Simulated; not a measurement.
# (KCl)3(SrS)1 [001] superlattice, started as rocksalt type: phonons and vibrational spectra, part 2 of 2

Wanted: vibrations and spectra of (KCl)3(SrS)1 [001] superlattice, started as rocksalt type; the cell is already relaxed.

DFT PBEsol, scalar-relativistic, plane waves, PAW.

So far: Set-up; Zone-centre response.

The structure was built from a prototype and need not be the compound's stable phase.

## 2. Zone-centre response (continued)

Activity x (w_L - w)^4 (n + 1)/w, 532 nm, 300 K; modes without the macroscopic field alone. Lines of the Raman spectrum (strongest = 100):

```
position (cm⁻¹)  lines merged  relative intensity
             42             1                 0.0
             51             1                 5.5
             67             1                 0.0
            100             1                 0.0
            112             1                 0.0
            121             1                 100
            127             1                 0.0
            145             1                 0.0
            154             1                 0.0
            166             1                 0.0
            170             2                 0.5
            174             1                  25
            211             1                 0.0
```

Before it was imposed, the acoustic sum rule was missed by 1.9e-4 eV/Å² and the charge sum rule by 0.017 e. Small misses are needed for a sound result but don't prove that mesh and cutoff are converged. The lowest optical mode is real, 41.7 cm⁻¹.

The log warns of the k mesh: “the force constants stand on the 4×4×2 k-mesh, whose period is 10.47 times the interband length at k = (0.0000, 0.0000, 0.0000), direct gap 2.989 eV, under 14: take them and everything formed from them as unconverged”.

## 3. Isotope substitution, element Cl, natural mass 35.45 amu

An isotope changes the mass and not the force constants, so no new electronic calculation is needed; the shifts show which modes move this element.

The same force constants with the mass of Cl changed from 35.450 to 36.966 u (phonopy, no LO-TO term). Both lists are sorted by frequency; levels can cross, so a row need not hold one and the same mode. Modes under 3 cm⁻¹ are left out. Isotope shifts, by row:

```
    q  rank  natural mass (cm⁻¹)  changed mass (cm⁻¹)
0 0 0     4                41.69                41.37
0 0 0     5                41.69                41.37
0 0 0     6                50.92                50.42
0 0 0     7                50.92                50.42
0 0 0     8                66.98                66.59
0 0 0     9                66.98                66.59
0 0 0    10                100.4                99.74
0 0 0    11                  112                111.5
0 0 0    12                120.8                119.5
0 0 0    13                126.9                125.1
0 0 0    14                145.3                145.3
0 0 0    15                145.3                145.3
0 0 0    16                154.3                152.8
0 0 0    17                165.8                  164
0 0 0    18                165.8                  164
0 0 0    19                170.1                168.3
0 0 0    20                170.1                168.3
0 0 0    21                170.4                168.6
0 0 0    22                170.4                168.6
0 0 0    23                174.3                172.5
0 0 0    24                210.8                210.7
```

A mode of this element alone would shift by -2.07 %. The highest zone-centre frequency without the field goes from 210.8 to 210.7 cm⁻¹ (-0.0 %). The product of the frequency ratios over all optical modes at Γ is 0.844; the product rule, (m/m′)^(3k/2) (M′/M)^(3/2) with k = 3 such atoms and M the mass of the cell, gives 0.845.

## 4. Another isotope, element K, natural mass 39.0983 amu

The same for K, from 39.10 to 40.96 u.

The same force constants with the mass of K changed from 39.098 to 40.962 u (phonopy, no LO-TO term). Both lists are sorted by frequency; levels can cross, so a row need not hold one and the same mode. Modes under 3 cm⁻¹ are left out. Isotope shifts, by row:

```
    q  rank  natural mass (cm⁻¹)  changed mass (cm⁻¹)
0 0 0     4                41.69                41.31
0 0 0     5                41.69                41.31
0 0 0     6                50.92                50.27
0 0 0     7                50.92                50.27
0 0 0     8                66.98                66.47
0 0 0     9                66.98                66.47
0 0 0    10                100.4                99.36
0 0 0    11                  112                110.6
0 0 0    12                120.8                119.3
0 0 0    13                126.9                126.1
0 0 0    14                145.3                145.3
0 0 0    15                145.3                145.3
0 0 0    16                154.3                153.3
0 0 0    17                165.8                  164
0 0 0    18                165.8                  164
0 0 0    19                170.1                168.4
0 0 0    20                170.1                168.4
0 0 0    21                170.4                168.7
0 0 0    22                170.4                168.7
0 0 0    23                174.3                172.4
0 0 0    24                210.8                210.2
```

A mode of this element alone would shift by -2.30 %. The highest zone-centre frequency without the field goes from 210.8 to 210.2 cm⁻¹ (-0.3 %). The product of the frequency ratios over all optical modes at Γ is 0.831; the product rule, (m/m′)^(3k/2) (M′/M)^(3/2) with k = 3 such atoms and M the mass of the cell, gives 0.831.

## 5. Another isotope, element S, natural mass 32.06 amu

The same for S, from 32.06 to 33.97 u.

A mode of this element alone would shift by -2.85 %. The highest zone-centre frequency without the field goes from 210.8 to 206.0 cm⁻¹ (-2.2 %). The product of the frequency ratios over all optical modes at Γ is 0.925; the product rule, (m/m′)^(3k/2) (M′/M)^(3/2) with k = 1 such atoms and M the mass of the cell, gives 0.925.

## 6. Isotope substitution, element Sr, natural mass 87.62 amu

The same for Sr, from 87.62 to 85.91 u.

The same force constants with the mass of Sr changed from 87.620 to 85.909 u (phonopy, no LO-TO term). Both lists are sorted by frequency; levels can cross, so a row need not hold one and the same mode. Modes under 3 cm⁻¹ are left out. Isotope shifts, by row:

| q | rank | natural mass (cm⁻¹) | changed mass (cm⁻¹) |
| --- | --- | --- | --- |
| 0 0 0 | 4 | 41.69 | 41.77 |
| 0 0 0 | 5 | 41.69 | 41.77 |
| 0 0 0 | 6 | 50.92 | 50.92 |
| 0 0 0 | 7 | 50.92 | 50.92 |
| 0 0 0 | 8 | 66.98 | 67.19 |
| 0 0 0 | 9 | 66.98 | 67.19 |
| 0 0 0 | 10 | 100.4 | 100.6 |
| 0 0 0 | 11 | 112 | 112.2 |
| 0 0 0 | 12 | 120.8 | 120.8 |
| 0 0 0 | 13 | 126.9 | 127 |
| 0 0 0 | 14 | 145.3 | 145.7 |
| 0 0 0 | 15 | 145.3 | 145.7 |
| 0 0 0 | 16 | 154.3 | 154.6 |
| 0 0 0 | 17 | 165.8 | 165.8 |
| 0 0 0 | 18 | 165.8 | 165.8 |
| 0 0 0 | 19 | 170.1 | 170.1 |
| 0 0 0 | 20 | 170.1 | 170.1 |
| 0 0 0 | 21 | 170.4 | 170.4 |
| 0 0 0 | 22 | 170.4 | 170.4 |
| 0 0 0 | 23 | 174.3 | 174.3 |
| 0 0 0 | 24 | 210.8 | 210.9 |

A mode of this element alone would shift by +0.99 %. The highest zone-centre frequency without the field goes from 210.8 to 210.9 cm⁻¹ (+0.1 %). The product of the frequency ratios over all optical modes at Γ is 1.022; the product rule, (m/m′)^(3k/2) (M′/M)^(3/2) with k = 1 such atoms and M the mass of the cell, gives 1.022.

## 7. Results

| Property | Result |
| --- | --- |
| space group (within 0.01 Å) | P4/mmm |
| volume per atom | 28.9 Å³ |
| gap on the k-mesh | 2.99 eV |
| highest optical mode at the zone centre (no LO-TO term) | 211 cm⁻¹ |
| top of the zone-centre spectrum with the field | 238 cm⁻¹ |
| lowest optical zone-centre mode | 41.7 cm⁻¹ |
| mean high-frequency dielectric constant | 2.96 |
| mean static dielectric constant | 7.27 |
| largest Born charge (third of the trace) | 2.28 e |
| imaginary modes at Γ (the only wavevector solved) | none |

In words: The structure is stable against zone-centre distortions, since no mode there is imaginary; runs at other wavevectors are not part of this account. Without the field, the optical modes at Γ span 42 to 211 cm⁻¹. The dispersion is not part of this account. The highest mode in this list at Γ, 210.8 cm⁻¹, is mostly motion of S (79 % of the kinetic energy). With the macroscopic field of the longitudinal modes the top of the zone-centre spectrum lies at 238 cm⁻¹, against 211 cm⁻¹ without it. Lattice motion raises the mean dielectric constant from 2.964 to 7.268. The strongest infrared line is at 145 cm⁻¹. Averaged over orientations, the strongest Raman line at 532 nm and 300 K is at 121 cm⁻¹. With the field response the log warns that the k mesh is coarse for the force constants too, so the frequencies may not be converged. The starting cell was built on a prototype and not taken from a measurement, so the phase need not exist. These are harmonic frequencies at zero temperature: anharmonic shifts, linewidths and thermal expansion are left out.

Measured cost of this study's runs, whether or not they are used above (PBEsol, K3SrSCl3, 8 atoms, k-mesh 4×4×2, cutoff 420 eV), all on 8 threads of Arm Neoverse V2, shared host:

| run | runs | wall time |
| --- | --- | --- |
| SCF | 1 | 1.1 s |
| cell relaxation | 2 | 3.4 to 5.9 s each |
| DFPT phonons and Raman tensors | 1 | 3 min |

[Logs are printed without paths, hosts, clocks, repeated set-up lines and the standing remarks that a program may print on its own settings, such as how far it seeks lower states.]

[Hosts, paths, dates, database ids (printed as entryN), source tags and the programs' standing remarks are cut or masked in the printed files.]
